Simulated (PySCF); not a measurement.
PySCF input:

```python
from pyscf import gto, scf, dft

mol = gto.M(
    atom='''
    C     0.00796722    0.00263996   -0.47439277
    C    -0.01370842   -0.00454233    0.81624189
    H     0.90854605    0.29524671   -1.00896672
    H    -0.87409882   -0.28383251   -1.04212799
    ''',
    basis='def2-tzvpd',
    charge=0,
    spin=0,
    verbose=4,
)

mf = dft.RKS(mol, xc='m06l').density_fit(auxbasis='def2-universal-jkfit')
mf.grids.level = 4
mf.conv_tol = 1e-9
mf.max_cycle = 100
mf.max_memory = 1500
mf.kernel()
if not mf.converged:
    mf = mf.newton()
    mf.kernel(mf.make_rdm1())
mf.analyze()
```

Q: What final total energy does it print?

A: -77.27592 Eh (M06-L/def2-TZVPD).
